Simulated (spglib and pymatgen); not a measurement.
Space group P4/mbm (No. 127); a = 7.0610 Å, b = 7.0610 Å, c = 3.3910 Å, α = 90.00°, β = 90.00°, γ = 90.00°

| atom | site | symmetry | x | y | z |
|---|---|---|---|---|---|
| Sc | 4h | m.2m | 0.3291 | 0.1709 | 0.5000 |
| Ni | 4g | m.2m | 0.1225 | 0.3775 | 0.0000 |
| Sn | 2a | 4/m.. | 0.0000 | 0.0000 | 0.0000 |

Describe the stacking of atomic layers parallel to (001) and the surface mesh of an ideal cut.

Surface mesh 7.061 Å × 7.061 Å, angle 90.0°, area 49.86 Å². The stacking repeats (up to a lateral shift) every 3.391 Å. Layers (atoms within 0.1 Å grouped), per mesh:

| layer | height (Å) | atoms | gap to next (Å) |
|---|---|---|---|
| 1 | 0.00 | Sc4 | 1.70 |
| 2 | 1.70 | Ni4 Sn2 | 1.70 |

The structure is the DFT-relaxed one (GGA, GGA+U or r2SCAN) of Materials Project entry mp-3363. (spglib and pymatgen; tolerance 0.01 Å.)
